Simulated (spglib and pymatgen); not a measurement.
**Y₃Si₃Rh₂: a form to analyse**

```yaml
crystal:
  lattice:
    - [2.08901, -5.32942, 0.00000]
    - [2.08901, 5.32942, 0.00000]
    - [0.00000, 0.00000, 13.74512]
  atoms:
    - { symbol: Y, position: [0.91999, 0.08001, 0.38621] }
    - { symbol: Y, position: [0.08001, 0.91999, 0.61379] }
    - { symbol: Y, position: [0.08001, 0.91999, 0.88621] }
    - { symbol: Y, position: [0.91999, 0.08001, 0.11379] }
    - { symbol: Y, position: [0.64382, 0.35618, 0.25000] }
    - { symbol: Y, position: [0.35618, 0.64382, 0.75000] }
    - { symbol: Si, position: [0.61138, 0.38862, 0.46063] }
    - { symbol: Si, position: [0.38862, 0.61138, 0.53937] }
    - { symbol: Si, position: [0.38862, 0.61138, 0.96063] }
    - { symbol: Si, position: [0.61138, 0.38862, 0.03937] }
    - { symbol: Si, position: [0.33529, 0.66471, 0.25000] }
    - { symbol: Si, position: [0.66471, 0.33529, 0.75000] }
    - { symbol: Rh, position: [0.78601, 0.21399, 0.92017] }
    - { symbol: Rh, position: [0.21399, 0.78601, 0.07983] }
    - { symbol: Rh, position: [0.21399, 0.78601, 0.42017] }
    - { symbol: Rh, position: [0.78601, 0.21399, 0.57983] }
```

Q: Give the reciprocal lattice vectors (with 2π) and the volume of the Brillouin zone.

A: rows in 1/Å:
```
 1.5039  -0.5895   0.0000
 1.5039   0.5895   0.0000
 0.0000   0.0000   0.4571
```

Zone volume 0.8105 Å⁻³.

Q: How many irreducible k-points remain of a Γ-centred 9×9×3 mesh, with time reversal?

A: 50 of 243.

The structure is the DFT-relaxed one (GGA, GGA+U or r2SCAN) of Materials Project entry mp-1105749. Worked out with spglib and pymatgen to 0.01 Å.
